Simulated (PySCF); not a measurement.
Gas-phase reaction: SiCl4 + 4 SiCl + 4 H2O → Si(OH)4 + 4 SiHCl2

Method: PySCF energies (xtb for GFN2) plus ideal-gas RRHO corrections (1 bar). † marks an energy on the PBE0/def2-TZVP geometry and frequencies; other levels use their own. CCSD(T) freezes the core. Open shells (unrestricted): SiCl (multiplicity 2), SiHCl2 (multiplicity 2); the rest are closed-shell singlets. GFN2 has no spin-polarisation term. Spin-orbit splitting is ignored; it lowers the true energy and changes the entropy of SiCl. SiHCl2: computed as isolated molecules; such fragments, hydroxides, amides, oligomers or adducts are transient or little studied in the gas. CCSD(T) isn't extrapolated to the basis-set limit.

CCSD(T)/def2-SVP† gives ΔH°(298 K) = -821 kJ.

Problem. What do GFN2-xTB, M06-2X/def2-TZVP†, PBE0/def2-QZVP† give?

Solution. GFN2-xTB: -1063 kJ; M06-2X/def2-TZVP†: -979 kJ; PBE0/def2-QZVP†: -921 kJ. For scale, ΔH°(298 K) is -821 kJ at this level, -915 kJ at ωB97M-V/def2-TZVP†, and runs from -1063 to -821 kJ over the 20 levels computed.
